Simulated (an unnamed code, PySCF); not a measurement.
Gas-phase reaction in SMILES: CCC=O + 4 [H][H] (H2) -> 3 C (CH4) + O (H2O)
Geometries: B3LYP-D3(BJ)/def2-TZVP minima from the unnamed code, one conformer each, not searched for the lowest.

Wanted: energy of full hydrogenation (0 K, with B3LYP-D3(BJ) harmonic zero-point energies from PySCF), in kJ/mol. Cores are frozen in the correlated levels unless marked. Spin-orbit coupling is left out. Non-relativistic. CBS(X,Y): correlation extrapolated as X^-3; Hartree-Fock from the larger set. [CCSD(T)-MP2]/basis is that difference in the basis named.

| level | program | energy of full hydrogenation (kJ/mol) |
|---|---|---|
| PBE-D4/def2-TZVPD | unnamed code + dftd4 | -250.7 |

Problem. Predict the RI-MP2/CBS(aug-cc-pVTZ,aug-cc-pVQZ)+[CCSD(T)-MP2]/aug-cc-pVTZ result (unnamed code).

Solution. -268.8 kJ/mol
